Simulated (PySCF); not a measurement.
Gas-phase reaction: 5 GeH₂ + GeHCl₃ → 3 GeHCl + Ge₃H₈

Computed with PySCF and rigid-rotor harmonic-oscillator thermochemistry at 1 bar. † marks an energy on the PBE0/def2-TZVP geometry and frequencies; other levels use their own. CCSD(T) freezes the core. 6-31G* has spherical d functions here. All species are closed-shell singlets. B3LYP is the form with VWN-RPA correlation. Ge: all electrons, no relativistic terms. GeH₂, GeHCl: computed as isolated molecules; such fragments, hydroxides, amides, oligomers or adducts are transient or little studied in the gas. CCSD(T) isn't extrapolated to the basis-set limit. The harmonic model lacks anharmonicity and excited electronic states, which grow with temperature; levels with a mode under 35 cm⁻¹ are left out. Internal rotation in Ge₃H₈ is treated as a harmonic vibration of one conformer, which makes the entropy rough.

ΔH° and ΔS° at 298 K: B3LYP/6-31G* -511 kJ, -249 J/K; CCSD(T)/def2-SVP† -499 kJ, -252 J/K; HF/6-31G* -465 kJ, -253 J/K; M06-2X/def2-TZVP† -510 kJ, -252 J/K.

### Question
With the heat capacities included, give log10 K (1 bar) at 500, 600, 800, 1200, 1400 K from B3LYP/6-31G*, CCSD(T)/def2-SVP†, HF/6-31G*, M06-2X/def2-TZVP†.

### Answer
```
T (K)  B3LYP/6-31G*  CCSD(T)/def2-SVP†  HF/6-31G*  M06-2X/def2-TZVP†
-----  ------------  -----------------  ---------  -----------------
500            40.3               39.0       35.4               40.2
600            31.5               30.3       27.3               31.3
800            20.5               19.6       17.3               20.3
1200            9.6                9.0        7.4                9.5
1400            6.6                6.0        4.6                6.5
```
